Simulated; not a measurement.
# What H2Pb (model cell, started as CdI2 type) distorts into, part 2 of 2

Wanted: the energy along a soft mode of H2Pb (model cell, started as CdI2 type) and the structure at the end.

DFT r2SCAN, scalar-relativistic, plane waves, PAW.

So far. Step 4 (The mode frozen in, largest atomic shift 0.22 Å): The run ends at a pressure of 0.87 GPa, with forces up to 0.084 eV/Å. Step 5 (Energy along the mode, all amplitudes (two of the runs …): The lowest of the steps tried is at 0.22 Å, 4.03 meV/atom below the parent; the bottom of the well need not coincide with a step.

The structure was built from a prototype and need not be the compound's stable phase.

### 6. Relaxing from the distorted cell

Starting from the lowest point found, all atoms and the cell are let go, so that strain and other modes of the same symmetry can join in.

input.yaml reads:

```yaml
crystal:
  lattice:
    - [3.726359432, 0.0, 0.0]
    - [-1.863179716, 3.2271219317, 0.0]
    - [0.0, 0.0, 3.5297147904]
  atoms:
    - { symbol: Pb, position: [0.0006632971, 0.0003316485, 0.0] }
    - { symbol: H, position: [0.2651611339, 0.6325805669, 0.2296328954] }
    - { symbol: H, position: [0.5984944672, 0.2992472336, 0.7703671046] }
kpoints:
  mp_grid: { grid: [12, 12, 12] }
hamiltonian:
  xc: r2scan
scf:
  occupations: { method: methfessel_paxton, width: 0.15 }
output:
  forces: true
  stress: true
  eigenvalues: true
relax:
  adjacent_minimum: "off"
  f_tol: 0.002
  max_steps: 120
  cell: { stress_tol: 0.03 }
```

Launch:

```console
> dft run input.yaml --threads 4 --pin off --max-ram 7168MiB --backend cpu --events-out ev --progress --plain --runs-dir out
```

Numbers of over 12 decimals in the logs are rounded to 6 here.

The log of the run:

```text
[...]
Crystal: 3 atoms, lattice volume = 42.446 Å³
Basis set: ecut = 500 eV, 1117 PW (Γ), exchange–correlation on 120×120×108 points (64 copies of the dense FFT grid, shifted against one another)
Bands: 12, of which v1, the nominal top of the filled ones, is band 8 counted from 1 (7 counted from 0)
Symmetry: 2 space group operations
[...]
k-points: 476 of 1728 (time reversal used)
[...]
SCF iter   1: F=—  HF=-11951.224490 eV  |F-HF|=—  |Δ(HF+E_count)|=         —  Δρ=6.45e-3  dr2=1.00e-2  dr2_τ=2.29e-3  ethr=1.77e-3  ⟨swp⟩=5.3  Hψ=34244  notcnv=0
[...]
SCF iter   7: F=-11951.232558 eV  HF=-11951.232558 eV  |F-HF|=5.03e-9  |Δ(HF+E_count)|=   1.24e-8  S|Δr|=    0.00e0  Δρ=7.74e-6  dr2=2.59e-8  dr2_τ=4.02e-10  ethr=6.25e-10  ⟨swp⟩=6.3  Hψ=27970  notcnv=0
SCF 1 converged in 7 iterations: F = -11951.232558 eV  dr2 = 2.59e-8
[...]
relax step   1: F+E_penalty+E_count = -11951.23255784 eV  Δ(F+E_penalty+E_count) = +0.000e0 eV  max|allowed force component| = 6.977e-2 eV/Å  Δτ_max = 0.0000 Å  P = +0.869 GPa  Ω = 42.446 Å³  (7 SCF iters, dr2 threshold 1.00e-7 eV, accepted)
Crystal: 3 atoms, lattice volume = 43.841 Å³
Basis set: ecut = 500 eV, 1131 PW (Γ), exchange–correlation on 120×120×108 points (64 copies of the dense FFT grid, shifted against one another)
[...]
iter 1 solved again at ethr=5.92e-5 eV; its pass at ethr=3.10e-3 eV (dr2=9.47e-3 eV) is discarded
[...]
SCF iter   6: F=-11951.243156 eV  HF=-11951.243156 eV  |F-HF|=1.56e-8  |Δ(HF+E_count)|=   1.18e-7  S|Δr|=    0.00e0  Δρ=1.09e-5  dr2=6.43e-8  dr2_τ=1.53e-9  ethr=1.87e-9  ⟨swp⟩=7.0  Hψ=32677  notcnv=0
SCF 2 converged in 6 iterations: F = -11951.243156 eV  dr2 = 6.43e-8
relax step   2: F+E_penalty+E_count = -11951.24315580 eV  Δ(F+E_penalty+E_count) = -1.060e-2 eV  max|allowed force component| = 1.595e-1 eV/Å  Δτ_max = 0.0691 Å  P = -0.611 GPa  Ω = 43.841 Å³  energy of the carried Pulay correction = -1.542e-4 eV  (6 SCF iters, dr2 threshold 3.00e-7 eV, accepted)
Crystal: 3 atoms, lattice volume = 44.143 Å³
Basis set: ecut = 500 eV, 1139 PW (Γ), exchange–correlation on 120×120×108 points (64 copies of the dense FFT grid, shifted against one another)
[...]
SCF iter   7: F=-11951.253390 eV  HF=-11951.253390 eV  |F-HF|=1.54e-8  |Δ(HF+E_count)|=   2.59e-7  S|Δr|=    0.00e0  Δρ=8.53e-6  dr2=4.48e-8  dr2_τ=9.94e-10  ethr=1.87e-9  ⟨swp⟩=4.3  Hψ=32491  notcnv=0
SCF 3 converged in 7 iterations: F = -11951.253390 eV  dr2 = 4.48e-8
relax step   3: F+E_penalty+E_count = -11951.25338979 eV  Δ(F+E_penalty+E_count) = -1.023e-2 eV  max|allowed force component| = 1.840e-1 eV/Å  Δτ_max = 0.0407 Å  P = -0.514 GPa  Ω = 44.143 Å³  energy of the carried Pulay correction = -1.869e-4 eV  (7 SCF iters, dr2 threshold 3.00e-7 eV, accepted)
[... from here on, the SCF cycles and remarks between the steps are left out ...]
relax step   4: F+E_penalty+E_count = -11951.27313642 eV  Δ(F+E_penalty+E_count) = -1.975e-2 eV  max|allowed force component| = 2.926e-1 eV/Å  Δτ_max = 0.1844 Å  P = +1.349 GPa  Ω = 44.877 Å³  energy of the carried Pulay correction = -2.655e-4 eV  (8 SCF iters, dr2 threshold 3.00e-7 eV, accepted)
relax step   5: F+E_penalty+E_count = -11951.28223799 eV  Δ(F+E_penalty+E_count) = -9.102e-3 eV  max|allowed force component| = 9.424e-2 eV/Å  Δτ_max = 0.0677 Å  P = +0.075 GPa  Ω = 44.781 Å³  energy of the carried Pulay correction = -2.553e-4 eV  (6 SCF iters, dr2 threshold 3.00e-7 eV, accepted)
relax step   6: F+E_penalty+E_count = -11951.28538072 eV  Δ(F+E_penalty+E_count) = -3.143e-3 eV  max|allowed force component| = 5.541e-2 eV/Å  Δτ_max = 0.0384 Å  P = -0.014 GPa  Ω = 45.108 Å³  energy of the carried Pulay correction = -2.899e-4 eV  (7 SCF iters, dr2 threshold 3.00e-7 eV, accepted)
relax step   7: F+E_penalty+E_count = -11951.28635262 eV  Δ(F+E_penalty+E_count) = -9.719e-4 eV  max|allowed force component| = 3.318e-2 eV/Å  Δτ_max = 0.0314 Å  P = +0.122 GPa  Ω = 45.172 Å³  energy of the carried Pulay correction = -2.966e-4 eV  (5 SCF iters, dr2 threshold 3.00e-7 eV, accepted)
relax step   8: F+E_penalty+E_count = -11951.28700808 eV  Δ(F+E_penalty+E_count) = -6.555e-4 eV  max|allowed force component| = 1.087e-2 eV/Å  Δτ_max = 0.0216 Å  P = -0.035 GPa  Ω = 45.617 Å³  energy of the carried Pulay correction = -3.434e-4 eV  (5 SCF iters, dr2 threshold 1.12e-7 eV, accepted)
relax step   9: F+E_penalty+E_count = -11951.28711047 eV  Δ(F+E_penalty+E_count) = -1.024e-4 eV  max|allowed force component| = 3.743e-3 eV/Å  Δτ_max = 0.0019 Å  P = +0.027 GPa  Ω = 45.517 Å³  energy of the carried Pulay correction = -3.329e-4 eV  (4 SCF iters, dr2 threshold 7.93e-8 eV, accepted)
relax step  10: F+E_penalty+E_count = -11951.28712079 eV  Δ(F+E_penalty+E_count) = -1.032e-5 eV  max|allowed force component| = 1.619e-3 eV/Å  Δτ_max = 0.0016 Å  P = +0.005 GPa  Ω = 45.547 Å³  energy of the carried Pulay correction = -3.360e-4 eV  (5 SCF iters, dr2 threshold 5.73e-9 eV, accepted)
relax step  11: F+E_penalty+E_count = -11951.28712301 eV  Δ(F+E_penalty+E_count) = -2.213e-6 eV  max|allowed force component| = 5.409e-4 eV/Å  Δτ_max = 0.0012 Å  P = -0.002 GPa  Ω = 45.568 Å³  energy of the carried Pulay correction = -3.382e-4 eV  (7 SCF iters, accepted)
relax step  12: F+E_penalty+E_count = -11951.28800879 eV  Δ(F+E_penalty+E_count) = -8.858e-4 eV  max|allowed force component| = 5.443e-4 eV/Å  Δτ_max = 0.0000 Å  P = +0.018 GPa  Ω = 45.568 Å³  stress off target by 4.09e-2 GPa  SCF on the basis re-selected at this cell (its energy is not comparable with the rows above)  (6 SCF iters)
relax step  13: F+E_penalty+E_count = -11951.28801142 eV  Δ(F+E_penalty+E_count) = -2.630e-6 eV  max|allowed force component| = 7.742e-4 eV/Å  Δτ_max = 0.0014 Å  P = +0.002 GPa  Ω = 45.609 Å³  energy of the carried Pulay correction = -4.471e-6 eV  (5 SCF iters, dr2 threshold 4.17e-9 eV, accepted)
[...]
SCF iter   1: F=—  HF=-11951.288012 eV  |F-HF|=—  |Δ(HF+E_count)|=         —  Δρ=2.11e-5  dr2=4.06e-9  dr2_τ=3.15e-10  ethr=1.97e-7  ⟨swp⟩=3.8  Hψ=52312  notcnv=0
eigensolver tolerance schedule: the retry pair's looser diagonalisation over-reported the residual by 7744.66 of it (diagonalisation noise at 0.97 of the residual, at the tolerance the schedule requests for it); recorded, not acted on — ethr = c·dr2/N_el stays at c = 1.0e-1
SCF iter   2: F=—  HF=-11951.288015 eV  |F-HF|=—  |Δ(HF+E_count)|=   3.09e-6  S|Δr|=    0.00e0  Δρ=1.06e-5  dr2=9.69e-10  dr2_τ=1.44e-8  ethr=2.54e-11  ⟨swp⟩=2.8  Hψ=10197  notcnv=0
[...]
SCF iter   4: F=-11951.288016 eV  HF=-11951.288016 eV  |F-HF|=7.28e-12  |Δ(HF+E_count)|=   1.42e-9  S|Δr|=    0.00e0  Δρ=7.34e-8  dr2=1.52e-12  dr2_τ=1.67e-13  ethr=1.00e-12  ⟨swp⟩=8.0  Hψ=31642  notcnv=0
SCF 14 converged in 4 iterations: F = -11951.288016 eV  dr2 = 1.52e-12
relax step  14: F+E_penalty+E_count = -11951.28801584 eV  Δ(F+E_penalty+E_count) = -4.423e-6 eV  max|allowed force component| = 7.741e-4 eV/Å  Δτ_max = 0.0000 Å  P = +0.002 GPa  Ω = 45.609 Å³  stress off target by 8.46e-3 GPa  SCF on the basis re-selected at this cell (its energy is not comparable with the rows above)  (4 SCF iters)
[...]
SCF converged after 4 iterations
[...]
Free energy (F): -11951.288016 eV
[...]
Internal energy: -11951.287907 eV  (E = F + TS)
E sigma→0 (E₀):  -11951.287989 eV
Entropy (-TS):   -0.000109 eV (-0.036 meV/atom)
Fermi energy:    6.388835 eV
Step filling:    the computed levels leave a gap of 0.0087 eV = 0.1 smearing widths at the electron count; against every level under it full and every level over it empty, smearing changes F+E_penalty+E_count by -0.078 meV and its σ→0 estimate by -0.051 meV
[...]
--- Forces (eV/Å), atoms counted from 1 ---
  atom   1  Pb    -0.00059900    -0.00034583    -0.00062486
  atom   2  H     -0.00017441    -0.00010070     0.00039985
  atom   3  H      0.00077452     0.00044717     0.00022542
  max |Σ_I F_I| component: 1.10e-6 eV/Å
--- Stress (GPa, compression-positive) ---
        0.002458       0.003048      -0.003247
        0.003048      -0.001062      -0.001874
       -0.003247      -0.001874       0.005142
  P = ⅓ Tr σ = 0.0022 GPa (0.022 kbar)
--- Band table (eV; the first three rows and the last of 476) ---
  k-point 0: bands = [... 4 lower, -10.9342, -5.0025, 5.1560, 7.7134, 10.1772, 10.5569, 12.2712, 14.4023]
  k-point 1: bands = [... 4 lower, -10.9403, -4.9235, 4.9451, 7.7447, 10.1894, 10.6507, 11.6471, 14.8512]
  k-point 2: bands = [... 4 lower, -10.9470, -4.6904, 4.3207, 7.8349, 10.1369, 10.9210, 11.0980, 15.0782]
  k-point 475: bands = [... 4 lower, -10.8761, -1.6030, 2.0220, 3.0504, 7.8024, 10.7722, 10.8906, 13.3621]
--- Relaxed structure (12 steps of the walk, 12 accepted, 2 SCFs on fresh bases) ---
  F+E_penalty+E_count = -11951.28801584 eV   max|allowed force component| = 7.741e-4 eV/Å   (the final SCF, on the basis selected at the relaxed cell)
  cell:  # Å, volume = 45.6095 Å³
    - [4.011169, 0.177332, 0.069957]
    - [-1.852010, 3.207776, 0.0]
    - [0.066266, 0.038258, 3.457981]
  atoms:
    - { symbol: Pb, position: [0.069847, 0.034924, -0.032421] }
    - { symbol: H, position: [0.192862, 0.596431, 0.249218] }
    - { symbol: H, position: [0.601609, 0.300805, 0.783203] }
```

It took 7.4 min on 4 threads of Arm Neoverse N1, shared host; peak memory 0.85 GiB.

Relaxation path:

```tsv
step	energy less that of the first step (eV)	largest force component (eV/Å)	pressure (GPa)	volume (Å³)
1	0.0000	0.0698	0.87	42.45
2	-0.0106	0.1595	-0.61	43.84
3	-0.0208	0.1840	-0.51	44.14
4	-0.0406	0.2926	1.35	44.88
5	-0.0497	0.0942	0.07	44.78
6	-0.0528	0.0554	-0.01	45.11
7	-0.0538	0.0332	0.12	45.17
8	-0.0544	0.0109	-0.04	45.62
9	-0.0546	0.0037	0.03	45.52
10	-0.0546	0.0016	0.01	45.55
11	-0.0546	0.0005	0.00	45.57
12*	-0.0555	0.0005	0.02	45.57
13	-0.0555	0.0008	0.00	45.61
14*	-0.0555	0.0008	0.00	45.61
```

Relaxation steps marked * repeat the geometry before them on a plane-wave basis chosen anew for their cell, so energy and pressure can jump there.

Forces are held to the 2 operations that the run works with; a distortion that breaks them can't arise in this run.

```tsv
cell as run	before	after	change
a (Å)	3.726	4.016	+7.8 %
b (Å)	3.726	3.704	-0.6 %
c (Å)	3.530	3.459	-2.0 %
β (°)	90.00	87.88	-2.4 %
γ (°)	120.00	117.46	-2.1 %
volume (Å³/atom)	14.15	15.20	+7.5 %
```

The atoms that moved most (Å, as changes of fractional coordinates times the final cell):

```tsv
atom	dx	dy	dz	length
Pb1	0.211	0.122	-0.107	0.267
H2	-0.222	-0.128	0.063	0.264
H3	0.010	0.006	0.045	0.046
```

The relaxed structure:

```xyz
3
Lattice="4.0112 0.1773 0.0700 -1.8520 3.2078 0.0000 0.0663 0.0383 3.4580" Properties=species:S:1:pos:R:3 pbc="T T T"
Pb    0.2133    0.1232   -0.1072
H    -0.3145    1.9570    0.8753
H     1.9080    1.1016    2.7504
```

Numbers from this step:

- pressure: 0.002180 GPa
- volume per atom: 15.20 Å³

The distorted start has space group Cm; the relaxation ends in Cm.

### 7. The new phase in its own primitive cell

The relaxed structure is symmetrised, reduced to its primitive cell and relaxed tightly, as its phonons need.

input.yaml, the sections that differ from step 6:

```yaml
crystal:
  lattice:
    - [3.5631274404, -1.8520101243, 0.0]
    - [3.5631274404, 1.8520101243, 0.0]
    - [-0.1443952283, 0.0, 3.4558123256]
  atoms:
    - { symbol: Pb, position: [0.9650763057, 0.9650763057, 0.9675791827] }
    - { symbol: H, position: [0.4035689564, 0.4035689564, 0.2492178439] }
    - { symbol: H, position: [0.6991952888, 0.6991952888, 0.7832029734] }
kpoints:
  mp_grid: { grid: [12, 12, 10] }
relax:
  adjacent_minimum: "off"
  f_tol: 0.001
  max_steps: 60
  cell: { stress_tol: 0.01 }
# hamiltonian, scf, output: as in step 6
```

The log of the run:

```text
[...]
Crystal: 3 atoms, lattice volume = 45.609 Å³
Basis set: ecut = 500 eV, 1161 PW (Γ), exchange–correlation on 120×120×108 points (64 copies of the dense FFT grid, shifted against one another)
Bands: 12, of which v1, the nominal top of the filled ones, is band 8 counted from 1 (7 counted from 0)
Symmetry: 2 space group operations
[...]
--- Relaxed structure (8 steps of the walk, 5 accepted, 1 SCFs on fresh bases) ---
[...]
cell:  # Å, volume = 45.2922 Å³
    - [3.538241, -1.848741, -0.00104726]
    - [3.538241, 1.848741, -0.00104726]
    - [-0.144402, -1.3880903390422963e-18, 3.462064]
  atoms:
    - { symbol: Pb, position: [0.965962, 0.965962, 0.968357] }
    - { symbol: H, position: [0.403711, 0.403711, 0.250486] }
    - { symbol: H, position: [0.698167, 0.698167, 0.781157] }
[key lines of the parts left out:]
SCF converged after 4 iterations
Free energy (F): -11951.289137 eV
Fermi energy:    6.437905 eV
P = ⅓ Tr σ = -0.0009 GPa (-0.009 kbar)
```

It took 4.2 min on 4 threads; peak memory 0.77 GiB; 17 min of CPU time.

Step by step:

```tsv
step	energy less that of the first step (eV)	largest force component (eV/Å)	pressure (GPa)	volume (Å³)
1	0.0000	0.0091	-0.15	45.61
2	0.0002	0.0257	0.11	45.15
3	-0.0003	0.0062	-0.03	45.41
4	-0.0003	0.0211	-0.14	45.41
5	-0.0003	0.0028	-0.02	45.38
6	-0.0004	0.0024	0.00	45.29
7	-0.0001	0.0306	-0.02	45.28
8	-0.0004	0.0002	0.00	45.29
9*	-0.0004	0.0002	0.00	45.29
```

Relaxation steps marked * repeat the geometry before them on a plane-wave basis chosen anew for their cell, so energy and pressure can jump there. Relaxation steps 2, 4, 7 were tried and not accepted.

Forces are held to the 2 operations that the run works with; a distortion that breaks them can't arise in this run.

```tsv
cell as run	before	after	change
a (Å)	4.016	3.992	-0.6 %
b (Å)	4.016	3.992	-0.6 %
c (Å)	3.459	3.465	+0.2 %
γ (°)	54.93	55.17	+0.4 %
volume (Å³/atom)	15.20	15.10	-0.7 %
```

Final coordinates:

```
Pb H
1.0
     3.53824   -1.84874   -0.00105
     3.53824    1.84874   -0.00105
    -0.14440    0.00000    3.46206
Pb H
1 2
Direct
  0.96596 0.96596 0.96836
  0.40371 0.40371 0.25049
  0.69817 0.69817 0.78116
```

Numbers from this step:

```yaml
pressure: -8.92e-4 GPa
volume_per_atom: 15.10 Å³
```

The largest force component left is 0.24 meV/Å and the pressure is -0.001 GPa, within the tolerances set. The cell now holds 15.10 Å³/atom.

### 8. Modes of the new phase, k-mesh 12×12×10

A relaxed structure may still be a saddle point, so its zone-centre modes are computed. No field response is asked, since the mesh shows no gap.

input.yaml, the sections that differ from step 7:

```yaml
crystal:
  lattice:
    - [3.5382408338, -1.8487410021, -0.0010472552]
    - [3.5382408338, 1.8487410021, -0.0010472552]
    - [-0.1444024159, 0.0, 3.4620637287]
  atoms:
    - { symbol: Pb, position: [0.9659623418, 0.9659623418, 0.9683570532] }
    - { symbol: H, position: [0.4037111356, 0.4037111356, 0.2504860727] }
    - { symbol: H, position: [0.6981670736, 0.6981670736, 0.7811568741] }
output:
  eigenvalues: true
phonons:
  method: dfpt
# kpoints, hamiltonian, scf: as in step 7
# relax: removed
```

The log of the run:

```text
[...]
Crystal: 3 atoms, lattice volume = 45.292 Å³
Basis set: ecut = 500 eV, 1161 PW (Γ), exchange–correlation on 150×150×135 points (125 copies of the dense FFT grid, shifted against one another)
Bands: 12, of which v1, the nominal top of the filled ones, is band 8 counted from 1 (7 counted from 0)
Symmetry: 2 space group operations
k-points: 724 of 1440 (irreducible under 1 space group operation, time reversal used)
[...]
SCF iter   1: F=—  HF=-11951.288765 eV  |F-HF|=—  |Δ(HF+E_count)|=         —  Δρ=6.49e-3  dr2=1.21e-2  dr2_τ=3.63e-3  ethr=1.77e-3  ⟨swp⟩=5.2  Hψ=52637  notcnv=0
[...]
SCF iter  10: F=-11951.289137 eV  HF=-11951.289137 eV  |F-HF|=0.00e0  |Δ(HF+E_count)|=  3.64e-12  S|Δr|=    0.00e0  Δρ=3.72e-8  dr2=4.49e-13  dr2_τ=6.04e-14  ethr=1.00e-12  ⟨swp⟩=7.8  Hψ=48275  notcnv=0
SCF 1 converged in 10 iterations: F = -11951.289137 eV  dr2 = 4.49e-13
[...]
SCF converged after 10 iterations
[...]
Free energy (F): -11951.289137 eV
[...]
Internal energy: -11951.289261 eV  (E = F + TS)
E sigma→0 (E₀):  -11951.289168 eV
Entropy (-TS):   0.000124 eV (0.041 meV/atom)
Fermi energy:    6.437906 eV
[...]
--- Band table (eV; the first three rows and the last of 724) ---
  k-point 0: bands = [... 4 lower, -10.8503, -4.9604, 5.2033, 7.8745, 10.3209, 10.6919, 12.3425, 14.4583]
  k-point 1: bands = [... 4 lower, -10.8589, -4.8473, 4.8905, 7.9195, 10.3310, 10.8256, 11.5855, 15.0169]
  k-point 2: bands = [... 4 lower, -10.8714, -4.5165, 3.9981, 8.0459, 10.2056, 11.1898, 11.2028, 15.3071]
  k-point 723: bands = [... 4 lower, -10.7891, -1.5106, 2.0397, 3.1499, 7.8352, 10.8327, 10.9817, 13.4137]
[...]
k mesh reduced under 1 symmetry operation, with k and −k counted as one. Each operation leaves every solved perturbation unchanged. A smaller set is not considered because the functional reads the kinetic-energy density
  ASR residual: 1.568e-5 → 0.000e0 eV/Å²; symmetrization residual: 2.844e-6 eV/Å²
  ASR residual per site (eV/Å²): 1.57e-5 9.14e-6 1.00e-5
  Γ frequencies (cm⁻¹): 0.00 0.00 0.00 294.04 363.71 522.68 768.64 794.77 1092.67
  non-analytic LO–TO correction: not included (Born effective charges unavailable; polar crystals: no LO–TO splitting at Γ)
```

Elapsed: 12 min, on 4 threads; peak memory 2.1 GiB; 46 min of CPU time.

This step gave:

- sum-rule residual before enforcement: 1.57e-5 eV/Å²
- point group: m
- highest optical mode at the zone centre (no LO-TO term): 1093 cm⁻¹
- lowest optical zone-centre mode: 294.0 cm⁻¹

Patterns of degenerate modes are one choice out of their space. Modes at Γ, with each element's share of the kinetic energy:

```tsv
mode	frequency (cm⁻¹)	symmetry	Pb %	H %
1	0.0	acoustic	99	1
2	0.0	acoustic	99	1
3	0.0	acoustic	99	1
4	294.0	A''	1	99
5	363.7	A'	1	99
6	522.7	A'	1	99
7	768.6	A'	0	100
8	794.8	A''	0	100
9	1092.7	A'	0	100
```

Displacements in mode 4 (294.0 cm⁻¹), the largest set to 1:
```
Pb1  0.00 -0.01  0.00
H2   0.00  0.54  0.00
H3   0.00  1.00  0.00
```

Displacements in mode 9 (1092.7 cm⁻¹), the largest set to 1:
```
Pb1  0.00  0.00  0.00
H2  -0.19  0.00  0.01
H3   1.00  0.00  0.43
```

Before it was imposed, the acoustic sum rule was missed by 1.6e-5 eV/Å². Small misses are needed for a sound result but don't prove that mesh and cutoff are converged. The lowest optical mode is real, 294 cm⁻¹.

### 9. What came out

| Quantity | Value |
| --- | --- |
| unstable mode of the parent | q = (0, 0, 0), 310i cm⁻¹ |
| depth at the lowest point sampled | 4.03 meV/atom |
| largest atomic shift at that point | 0.22 Å |
| space group reached (within 0.01 Å) | Cm |
| energy gained over the parent (first relaxation, on the mesh of the frozen mode) | 22.5 meV/atom |
| volume per atom, phase reached | 15.1 Å³ |
| lowest optical zone-centre mode, phase reached | 294 cm⁻¹ |
| highest optical mode at the zone centre (no LO-TO term), phase reached | 1093 cm⁻¹ |

Along this mode the structure falls into Cm, 22.5 meV/atom below the parent. At the parent's cell the well is 4.031 meV/atom deep on the steps tried, with its lowest point at a shift of 0.22 Å. Relaxing atoms and cell changes the gain by +18.49 meV/atom against the lowest step (energies at zero smearing). Most of the total comes from this relaxation. The new phase has no imaginary mode at the zone centre of its cell; other wavevectors were not checked. Of the 2 patterns followed to their end from this parent, this one reaches the lowest energy. Each path keeps the symmetry of its pattern, so a lower phase may lie along a pattern not tried. The q mesh is too sparse to interpolate, so only the solved wavevectors are given. With no gap, or one that is small against the smearing, the frequencies hang on the k mesh and the smearing, most of all near Kohn anomalies. Spin-orbit coupling is left out, which can matter for the heavy elements here. A phonon run warned that its eigensolver left some bands unconverged in a pass. The starting cell was built on a prototype and not taken from a measurement, so the phase need not exist.

[Logs are printed without paths, hosts, clocks, repeated set-up lines and the standing remarks that a program may print on its own settings, such as how far it seeks lower states.]

[Hosts, paths, dates, database ids (printed as entryN), source tags and the programs' standing remarks are cut or masked in the printed files.]
